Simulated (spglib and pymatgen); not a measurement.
**PrFeSi: a form to analyse**

```yaml
crystal:
  lattice:
    - [4.05754, 0.00000, 0.00000]
    - [0.00000, 4.05754, 0.00000]
    - [0.00000, 0.00000, 7.08388]
  atoms:
    - { symbol: Pr, position: [0.00000, 0.50000, 0.30950] }
    - { symbol: Pr, position: [0.50000, 0.00000, 0.69050] }
    - { symbol: Fe, position: [0.00000, 0.00000, 0.00000] }
    - { symbol: Fe, position: [0.50000, 0.50000, 0.00000] }
    - { symbol: Si, position: [0.00000, 0.50000, 0.84568] }
    - { symbol: Si, position: [0.50000, 0.00000, 0.15432] }
```

Task: Give it as an XYZ file.

Result: 
```xyz
6
Lattice="4.0575 0.0000 0.0000 0.0000 4.0575 0.0000 0.0000 0.0000 7.0839" Properties=species:S:1:pos:R:3 pbc="T T T"
Pr     0.0000     2.0288     2.1925
Pr     2.0288     0.0000     4.8914
Fe     0.0000     0.0000     0.0000
Fe     2.0288     2.0288     0.0000
Si     0.0000     2.0288     5.9907
Si     2.0288     0.0000     1.0932
```

The structure is the DFT-relaxed one (GGA, GGA+U or r2SCAN) of Materials Project entry mp-1018895. (spglib and pymatgen; tolerance 0.01 Å.)
